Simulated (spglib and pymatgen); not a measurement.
# BaTi$_{2}$As$_{2}$O in P4/mmm

Space group P4/mmm (No. 123); a = b = 4.065 Å, c = 7.367 Å, α = β = γ = 90.00°

```csv
atom,site,symmetry,x,y,z
Ba,1d,4/mmm,0.5000,0.5000,0.5000
Ti,2f,mmm.,0.0000,0.5000,0.0000
As,2g,4mm,0.0000,0.0000,0.2430
O,1c,4/mmm,0.5000,0.5000,0.0000
```

Task: Describe the stacking of atomic layers parallel to (100) and the surface mesh of an ideal cut.

Result: Surface mesh 4.065 Å × 7.367 Å, angle 90.0°, area 29.95 Å². The stacking repeats (up to a lateral shift) every 4.065 Å. Layers (atoms within 0.1 Å grouped), per mesh:

```json
[
 {"layer": "1", "height (Å)": "0.00", "atoms": "Ba O Ti", "gap to next (Å)": "2.03"},
 {"layer": "2", "height (Å)": "2.03", "atoms": "As2 Ti", "gap to next (Å)": "2.03"}
]
```

Structure: Materials Project mp-1018735, relaxed with DFT. Analysis: spglib and pymatgen, 0.01 Å.
